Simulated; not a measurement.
**TiAlPd in the AlB2 type: Migdal–Eliashberg transition temperature**

Aim: the phonon-mediated transition temperature of TiAlPd in the AlB2 type at ambient pressure, over a range of μ*. The cell shown first is a relaxed one, from steps not shown here.

Method: DFT PBEsol, scalar-relativistic, plane waves, PAW; PAW set soft_1.

The structure was built from a prototype and need not be the compound's stable phase.

## (1) The cell after earlier relaxation steps

It takes space group P-6m2 (No. 187, hexagonal). The conventional cell has a = 4.342 Å, b = 4.342 Å, c = 2.780 Å, α = 90.00°, β = 90.00°, γ = 120.00°. Ti has 2 Ti at 2.78 Å and 6 Al at 2.87 Å and 6 Pd at 2.87 Å nearest. Nearest to Al lie 3 Pd at 2.51 Å and 2 Al at 2.78 Å and 6 Ti at 2.87 Å. Pd has 3 Al at 2.51 Å and 2 Pd at 2.78 Å and 6 Ti at 2.87 Å nearest. Farther neighbours are not listed.

As a file:

```cif
data_structure
_symmetry_space_group_name_H-M 'P 1'
_symmetry_Int_Tables_number 1
_cell_length_a 4.3420
_cell_length_b 4.3420
_cell_length_c 2.7797
_cell_angle_alpha 90.000
_cell_angle_beta 90.000
_cell_angle_gamma 120.000
_cell_volume 45.38
loop_
_atom_site_label
_atom_site_type_symbol
_atom_site_fract_x
_atom_site_fract_y
_atom_site_fract_z
_atom_site_occupancy
Ti1 Ti 0.00000 0.00000 0.00000 1
Al2 Al 0.33333 0.66667 0.50000 1
Pd3 Pd 0.66667 0.33333 0.50000 1
```

## (2) Resistivity: q 3×3×3, k 6×6×9, scattering 8×8×12

The run that gives the couplings also evaluates McMillan's and Allen and Dynes's formulas and, where asked, the Eliashberg equations, over a range of μ*.

input.yaml

```yaml
crystal:
  lattice:
    - [4.3419509678, 0.0, 0.0]
    - [-2.1709754839, 3.7602398401, 0.0]
    - [0.0, 0.0, 2.7797403822]
  atoms:
    - { symbol: Ti, position: [0.0, 0.0, 0.0] }
    - { symbol: Al, position: [0.3333333333, 0.6666666667, 0.5] }
    - { symbol: Pd, position: [0.6666666667, 0.3333333333, 0.5] }
kpoints:
  mp_grid: { grid: [6, 6, 9] }
hamiltonian:
  xc: pbesol
  pseudopotentials: { kind: paw, paw: { folder: soft_1 }, xc_functional: pbe }
scf:
  occupations: { method: methfessel_paxton, width: 0.2 }
output:
  eigenvalues: true
phonons:
  method: dfpt
  qmesh: [3, 3, 3]
  temperatures: { t_max: 1000, t_step: 50 }
  qpath:
    path:
      - [[0.0, 0.0, 0.0], [0.5, 0.0, 0.0], [0.33333333, 0.33333333, 0.0], [0.0, 0.0, 0.0], [0.0, 0.0, 0.5], [0.5, 0.0, 0.5], [0.33333333, 0.33333333, 0.5], [0.0, 0.0, 0.5]]
      - [[0.5, 0.0, 0.5], [0.5, 0.0, 0.0]]
      - [[0.33333333, 0.33333333, 0.5], [0.33333333, 0.33333333, 0.0]]
    npoints: 10
  electrical_resistivity:
    mesh: [8, 8, 12]
    temperatures: [20.0, 50.0, 77.0, 100.0, 150.0, 200.0, 300.0, 400.0, 600.0, 800.0]
  superconductivity: { mesh: [8, 8, 12] }
```

Started as:

```console
$ dft run input.yaml --threads 4 --pin off --max-ram 12288MiB --backend cpu --events-out ev --progress --plain --runs-dir out
```

Numbers of over 12 decimals in the logs are rounded to 6 here.

The log of the run:

```text
Engine: dft, aarch64-unknown-linux-gnu
Pseudopotentials: kind: paw
Pseudopotential: Ti, paw, valence charge 12, recommended cutoff 420 eV (normal), soft_1/Ti.paw
Pseudopotential: Al, paw, valence charge 3, recommended cutoff 420 eV (normal), soft_1/Al.paw
Pseudopotential: Pd, paw, valence charge 18, recommended cutoff 420 eV (normal), soft_1/Pd.paw
Functional definition: PBEsol
  exchange = pbesol_x
  correlation = pbesol_c
Crystal: 3 atoms, lattice volume = 45.384 Å³
Basis set: ecut = 420 eV, 915 PW (Γ), exchange–correlation on 60×60×40 points (8 copies of the dense FFT grid, shifted against one another)
Bands: 21, of which v1, the nominal top of the filled ones, is band 17 counted from 1 (16 counted from 0)
Symmetry: 12 space group operations
k-points: 35 of 324 (time reversal used)
Non-local potential: Ti, projectors of the file, l = 0: 3, l = 1: 2, l = 2: 3, l = 3: 1
Non-local potential: Al, projectors of the file, l = 0: 2, l = 1: 2, l = 2: 1
Non-local potential: Pd, projectors of the file, l = 0: 2, l = 1: 2, l = 2: 2, l = 3: 1
PAW form: soft (Blöchl's): semilocal exchange-correlation on the pseudo side does not see the compensation charge
PAW frozen core: Ti, regenerated for the run's functional, and the local potential with it (the file was generated under x = pbe(κ = 0.804, μ = 0.219515), c = pbe(β = 0.066725))
PAW frozen core: Al, regenerated for the run's functional, and the local potential with it (the file was generated under x = pbe(κ = 0.804, μ = 0.219515), c = pbe(β = 0.066725))
PAW frozen core: Pd, regenerated for the run's functional, and the local potential with it (the file was generated under x = pbe(κ = 0.804, μ = 0.219515), c = pbe(β = 0.066725))
PAW one-centre angular grid: Ti, 590 points (default); XC on 64 Gauss nodes
PAW one-centre angular grid: Al, 110 points (default); XC on 64 Gauss nodes
PAW one-centre angular grid: Pd, 590 points (default); XC on 64 Gauss nodes
Initial density: superposition of atomic densities (chi_scale 0.1, normalization cell, long waves kept (reshape's long-wave potential 0.00 eV rms))
Initial wavefunctions: pseudopotential atomic-orbital guess
Functional: x = pbesol(κ = 0.804, μ = 0.123457), c = pbesol(β = 0.046)
SCF iter   1: F=—  HF=-9927.807613 eV  |F-HF|=—  |Δ(HF+E_count)|=         —  Δρ=6.08e-1  dr2=3.28e2  ethr=3.10e-3  ⟨swp⟩=4.9  Hψ=2805  notcnv=0
preconditioner: auto → none  [metal: Δε(μ)=0.051 eV  Ē_g=4.683 eV  σ=0.200 eV  W_gap=0.21  n_scr=8 (ndim 8)  ℏωp=22.7 eV  f_vac=0.000  D(μ)=2.65/eV (n_scr^D=26)  sad-step TF]
SCF iter   2: F=—  HF=-9916.767252 eV  |F-HF|=—  |Δ(HF+E_count)|=    1.10e1  S|Δr|=    0.00e0  Δρ=4.53e-1  dr2=1.85e2  ethr=3.10e-3  ⟨swp⟩=2.7  Hψ=1792  notcnv=0  defer=1
SCF iter   3: F=—  HF=-9907.382610 eV  |F-HF|=—  |Δ(HF+E_count)|=    9.38e0  S|Δr|=    0.00e0  Δρ=5.95e-2  dr2=1.91e0  ethr=3.10e-3  ⟨swp⟩=3.2  Hψ=1873  notcnv=0  defer=3
SCF iter   4: F=—  HF=-9907.015556 eV  |F-HF|=—  |Δ(HF+E_count)|=   3.67e-1  S|Δr|=    0.00e0  Δρ=2.31e-2  dr2=4.40e-1  ethr=3.10e-3  ⟨swp⟩=3.0  Hψ=1703  notcnv=0
SCF iter   5: F=—  HF=-9906.977680 eV  |F-HF|=—  |Δ(HF+E_count)|=   3.79e-2  S|Δr|=    0.00e0  Δρ=1.11e-2  dr2=9.22e-2  ethr=1.33e-3  ⟨swp⟩=1.0  Hψ=767  notcnv=0
SCF iter   6: F=—  HF=-9906.968333 eV  |F-HF|=—  |Δ(HF+E_count)|=   9.35e-3  S|Δr|=    0.00e0  Δρ=5.17e-3  dr2=2.25e-2  ethr=2.79e-4  ⟨swp⟩=1.1  Hψ=842  notcnv=0
SCF iter   7: F=—  HF=-9906.965950 eV  |F-HF|=—  |Δ(HF+E_count)|=   2.38e-3  S|Δr|=    0.00e0  Δρ=1.59e-3  dr2=1.90e-3  ethr=6.82e-5  ⟨swp⟩=1.2  Hψ=778  notcnv=0
SCF iter   8: F=—  HF=-9906.965724 eV  |F-HF|=—  |Δ(HF+E_count)|=   2.27e-4  S|Δr|=    0.00e0  Δρ=3.37e-4  dr2=9.55e-5  ethr=5.76e-6  ⟨swp⟩=1.3  Hψ=819  notcnv=0
SCF iter   9: F=—  HF=-9906.965714 eV  |F-HF|=—  |Δ(HF+E_count)|=   9.34e-6  S|Δr|=    0.00e0  Δρ=1.08e-4  dr2=9.49e-6  ethr=2.89e-7  ⟨swp⟩=1.6  Hψ=779  notcnv=0
SCF iter  10: F=—  HF=-9906.965719 eV  |F-HF|=—  |Δ(HF+E_count)|=   4.63e-6  S|Δr|=    0.00e0  Δρ=1.53e-5  dr2=1.89e-7  ethr=2.88e-8  ⟨swp⟩=1.8  Hψ=795  notcnv=0
[...]
SCF 1 converged in 13 iterations: F = -9906.965716 eV  dr2 = 5.99e-12
  greatest PAW one-centre occupation: 0.999 electrons in one spin orbital (limit 2), on the Pd atom at site 2 (counted from 0), in its partial waves of l = 0
phonons: the bands overlap, so this run is a metal and interpolates without the dipole-dipole term. If the crystal is really an insulator or semiconductor, its LO-TO splitting is missing
NSCF: frozen V_eff on 35 k-points
NSCF: frozen V_eff on 65 k-points
DFPT response loops at q = (0, 0, 0) (fractional): preconditioner auto → Kerker (q_TF=auto, 2.587 Å⁻¹) (partly filled bands, converged f_vac=0.000); β = 1.00, the filter's whole step (`scf.mixing.beta` (0.50) is not read by the response loops under this deck's `scf.mixing.preconditioner`; to damp them name `kerker` or `kerker_dos`, under which they read `scf.mixing.beta`, and type it under 1.00, their step now; both keys bind the ground state too); Broyden in place of MSR1
NSCF: frozen V_eff on 234 k-points
DFPT response loops at q = (0, 0, 0.333333) (fractional): mixed as the last ones told, above
NSCF: frozen V_eff on 210 k-points
DFPT response loops at q = (0, 0.333333, 0) (fractional): mixed as the last ones told, above
NSCF: frozen V_eff on 378 k-points
DFPT response loops at q = (0, 0.333333, 0.333333) (fractional): mixed as the last ones told, above
NSCF: frozen V_eff on 210 k-points
DFPT response loops at q = (0.333333, 0.333333, 0) (fractional): mixed as the last ones told, above
NSCF: frozen V_eff on 378 k-points
DFPT response loops at q = (0.333333, 0.333333, 0.333333) (fractional): mixed as the last ones told, above
[...]
SCF iter   4: F=—  HF=-9907.015556 eV  |F-HF|=—  |Δ(HF+E_count)|=   3.67e-1  S|Δr|=    0.00e0  Δρ=2.31e-2  dr2=4.40e-1  ethr=3.10e-3  ⟨swp⟩=3.0  Hψ=1703  notcnv=0
SCF iter   5: F=—  HF=-9906.977680 eV  |F-HF|=—  |Δ(HF+E_count)|=   3.79e-2  S|Δr|=    0.00e0  Δρ=1.11e-2  dr2=9.22e-2  ethr=1.33e-3  ⟨swp⟩=1.0  Hψ=767  notcnv=0
SCF iter   6: F=—  HF=-9906.968333 eV  |F-HF|=—  |Δ(HF+E_count)|=   9.35e-3  S|Δr|=    0.00e0  Δρ=5.17e-3  dr2=2.25e-2  ethr=2.79e-4  ⟨swp⟩=1.1  Hψ=842  notcnv=0
SCF iter   7: F=—  HF=-9906.965950 eV  |F-HF|=—  |Δ(HF+E_count)|=   2.38e-3  S|Δr|=    0.00e0  Δρ=1.59e-3  dr2=1.90e-3  ethr=6.82e-5  ⟨swp⟩=1.2  Hψ=778  notcnv=0
SCF iter   8: F=—  HF=-9906.965724 eV  |F-HF|=—  |Δ(HF+E_count)|=   2.27e-4  S|Δr|=    0.00e0  Δρ=3.37e-4  dr2=9.55e-5  ethr=5.76e-6  ⟨swp⟩=1.3  Hψ=819  notcnv=0
[...]
zero-point energy: 0.111298 eV/cell   skipped modes (ω ≤ 0): 3   left out of the sums: 4.29e-5 of the cell's modes: C_V's classical limit lies that fraction below 3 k_B per atom; for a crystal, a wire or a layer, F and S can be off by more, and a phonons.interpolated_qmesh denser along its periods is the remedy for the sampling
--- Electrical resistivity: potentials and phonons of a 3×3×3 supercell ---
  scattering by harmonic phonons alone, with no dipole-dipole term; scattering by other electrons, impurities, surfaces and spin disorder is left out, and so is spin–orbit coupling
  the resistivity is that of a variational response, whose dependence on the energy is improved iteratively
  at the Fermi level of each mesh (of a tensor a third of its trace):
           mesh   spin    states/(eV spin)  plasma energy (eV)         λ      λ_tr    ħω_log (meV)
         8×8×12                     1.0542              4.2687    0.5240    0.5879          15.975
          4×4×6                     1.1487              4.5770    0.5571    0.6360          17.060
  resistivity on the deck's mesh, µΩ·cm:
     T (K)       trace/3  mesh converged            xx            yy            zz    lowest order   relaxation time
     20.00     1.1972e-1              no     1.7238e-1     1.7238e-1     1.4396e-2       3.4048e-1         1.2778e-1
     50.00      2.2506e0              no      3.0267e0      3.0267e0     6.9825e-1        3.0441e0          2.2565e0
     77.00      6.0441e0              no      7.8479e0      7.8479e0      2.4366e0        7.0522e0          5.9421e0
    100.00      9.8653e0              no      1.2610e1      1.2610e1      4.3757e0        1.0898e1          9.6219e0
    150.00      1.8445e1              no      2.3246e1      2.3246e1      8.8435e0        1.9492e1          1.7897e1
    200.00      2.6814e1              no      3.3628e1      3.3628e1      1.3186e1        2.7980e1          2.5994e1
    300.00      4.2981e1              no      5.3705e1      5.3705e1      2.1531e1        4.4590e1          4.1660e1
    400.00      5.8869e1              no      7.3429e1      7.3429e1      2.9749e1        6.1049e1          5.7072e1
    600.00      9.0956e1              no      1.1319e2      1.1319e2      4.6486e1        9.4542e1          8.8265e1
    800.00      1.2392e2              no      1.5382e2      1.5382e2      6.4113e1        1.2936e2          1.2038e2
  mean free path at 20 K (of a tensor a third of its trace): 5253 nm by what each carries, 2115 by the Fermi surface alone
  Hall coefficient in a weak field at 20 K (a third of the trace): (none: it, or that of a finer mesh, parts from a neighbouring mesh's by over half of the finer one's); by each state's relaxation time: 6.613e-10 m³/C; by a constant relaxation time: (none: it, or that of a finer mesh, parts from a neighbouring mesh's by over half of the finer one's)
  mean free path at 50 K (of a tensor a third of its trace): 92.4 nm by what each carries, 65.7 by the Fermi surface alone
  Hall coefficient in a weak field at 50 K (a third of the trace): 1.947e-10 m³/C (as a tensor it moves by 47.6 % between the two finest meshes); by each state's relaxation time: 2.152e-10 m³/C; by a constant relaxation time: (none: it, or that of a finer mesh, parts from a neighbouring mesh's by over half of the finer one's)
  mean free path at 77 K (of a tensor a third of its trace): 26.5 nm by what each carries, 22.3 by the Fermi surface alone
  mean free path at 100 K (of a tensor a third of its trace): 14.8 nm by what each carries, 13.3 by the Fermi surface alone
  mean free path at 150 K (of a tensor a third of its trace): 7.43 nm by what each carries, 6.97 by the Fermi surface alone
  mean free path at 200 K (of a tensor a third of its trace): 5.03 nm by what each carries, 4.77 by the Fermi surface alone
  mean free path at 300 K (of a tensor a third of its trace): 3.13 nm by what each carries, 2.96 by the Fermi surface alone
  mean free path at 400 K (of a tensor a third of its trace): 2.29 nm by what each carries, 2.16 by the Fermi surface alone
  mean free path at 600 K (of a tensor a third of its trace): 1.49 nm by what each carries, 1.39 by the Fermi surface alone
  mean free path at 800 K (of a tensor a third of its trace): 1.11 nm by what each carries, 1.02 by the Fermi surface alone
  the resistivity times a path that all electrons share, by the Fermi surface of the deck's mesh alone (a third of the trace): 1.267e-15 Ω·m²
  not converged in the mesh (λ; λ_tr; the resistivity at 20 K by 66.74 %; the resistivity at 50 K by 29.87 %; the resistivity at 77 K by 28.19 %; the resistivity at 100 K by 28.76 %; the resistivity at 150 K by 29.24 %; the resistivity at 200 K by 29.25 %; the resistivity at 300 K by 28.81 %; the resistivity at 400 K by 28.04 %; the resistivity at 600 K by 25.98 %; the resistivity at 800 K by 24.04 %): between neighb [...]
  vibrations of 27 cells: unjudged by the run; compare a larger repeat
  the changes of the potential over all sites missed a rigid shift's by 0.00 % (the site terms' by 0.04 %)
  at the force constants' own smearing the fine mesh and the k-points of their solves give squared frequencies that differ by 27.2 % of the larger at the most, at (0.3333, 0.3333, 0)
--- Superconductivity: potentials and phonons of a 3×3×3 supercell ---
           mesh         λ    ħω_log (meV)  μ* declared at (meV)
         8×8×12    0.5240          15.975               20.540
          4×4×6    0.5571          17.060               21.756
  λ by the species' shares of the modes' patterns: Ti 0.1753, Al 0.0881, Pd 0.2607
  with the Fermi level up to 44.1 meV (the hardest mode) off, states and modes as they are: density of states 0.9992 to 1.0593 /eV of one spin and cell, λ 0.5020 to 0.5243
  transition temperature on the deck's mesh (K), isotropic and anisotropic, restricted to the Fermi surface (FSR) and over the full bandwidth (FBW), and the last with the density of states resolved in a narrower window:
        μ*   McMillan   Allen–Dynes      iso. FSR      iso. FBW    aniso. FSR    aniso. FBW  narrow window
      0.08      3.486         3.583         3.210         3.205         3.642         3.639          3.640
      0.10      2.697         2.765         2.397         2.394         2.823         2.823          2.823
      0.12      2.010         2.057         1.725         1.724         2.137         2.137          2.137
      0.13      1.707         1.745         1.441         1.439         1.841         1.842          1.842
      0.14      1.431         1.461         1.189         1.187         1.576         1.576          1.576
      0.16      0.962         0.980         0.777         0.775         1.131         1.130          1.130
      0.20      0.340         0.346         0.270         0.267         0.533         0.531          0.532
  isotope coefficients −∂ln Tc/∂ln M under μ* = 0.13, the force constants as they are, of the isotropic transitions restricted to the Fermi surface and over the full bandwidth: Ti 0.088 and 0.088, Al 0.012 and 0.012, Pd 0.243 and 0.243
  gaps at the Fermi level over the full bandwidth under μ* = 0.1, 0.706 K: 0.240 to 0.549 meV
  gaps at the Fermi level over the full bandwidth under μ* = 0.13, 0.460 K: 0.134 to 0.363 meV
  gaps at the Fermi level over the full bandwidth under μ* = 0.16, 0.283 K: 0.067 to 0.226 meV
  not converged in the mesh (λ, the transition temperature): between neighbouring meshes, the two finest first, λ moves by 6.30 % and the anisotropic transition temperature over the full bandwidth at μ* = 0.13 by 33.50 %; converged means that the two finest part by at most 2.00 % and 5.00 %
  vibrations of 27 cells: unjudged by the run; compare a larger repeat
  the changes of the potential over all sites missed a rigid shift's by 0.00 % (the site terms' by 0.04 %)
  at the force constants' own smearing the fine mesh and the k-points of their solves give squared frequencies that differ by 27.2 % of the larger at the most, at (0.3333, 0.3333, 0)
[key lines of the parts left out:]
SCF converged after 13 iterations
Free energy (F): -9906.965716 eV
Fermi energy:    14.483323 eV
```

Run time: 13 min. Hardware: 4 threads of Arm Neoverse V1, shared host; peak memory 5.6 GiB.

Reading the cycles: dr2 is the Hartree energy of the density residual (eV), the measure of convergence; HF is the Harris–Foulkes estimate of the energy, which meets the free energy F at convergence.

This step gave:

```yaml
volume_per_atom: 15.13 Å³/atom
metallic_on_mesh: yes
gap_on_the_k_mesh: 0 eV
zero_point_energy: 0.1113 eV/cell
share_of_imaginary_modes_in_the_plain_interpolation_between_solved_wavevectors: 0
highest_frequency_solved_or_plainly_interpolated: 356.3 cm⁻¹
debye_temperature_second_moment: 404 K
resistivity_at_300_k: 42.98 μΩ cm, mean of the axes
coupling_constant_lambda: 0.524
density_of_states_at_the_fermi_level: 1.054 states/eV a spin and cell
log_mean_phonon_energy_omega_log: 15.97 meV
transport_coupling_constant_lambda_tr: 0.5862, 0.5862, 0.5912 (xx, yy, zz)
drude_plasma_energy: 3.523, 3.523, 5.463 eV (xx, yy, zz)
resistivity_times_mean_free_path: 15.76, 15.76, 6.501 × 10⁻¹⁶ Ω m² (xx, yy, zz)
second_moment_phonon_energy_omega: 20.54 meV
```

Transition temperatures:

```csv
μ*,McMillan Tc (K),Allen–Dynes Tc (K),isotropic Fermi-surface Tc (K),isotropic full bandwidth Tc (K),anisotropic Fermi-surface Tc (K),anisotropic full bandwidth Tc (K),anisotropic narrow window Tc (K)
0.08,3.49,3.58,3.21,3.21,3.64,3.64,3.64
0.1,2.7,2.77,2.4,2.39,2.82,2.82,2.82
0.12,2.01,2.06,1.73,1.72,2.14,2.14,2.14
0.13,1.71,1.74,1.44,1.44,1.84,1.84,1.84
0.14,1.43,1.46,1.19,1.19,1.58,1.58,1.58
0.16,0.962,0.98,0.777,0.775,1.13,1.13,1.13
0.2,0.34,0.346,0.27,0.267,0.533,0.531,0.532
```

(Continued in part 2 of 2.)

[Logs are printed without paths, hosts, clocks, repeated set-up lines and the standing remarks that a program may print on its own settings, such as how far it seeks lower states.]

[Hosts, paths, dates, database ids (printed as entryN), source tags and the programs' standing remarks are cut or masked in the printed files.]
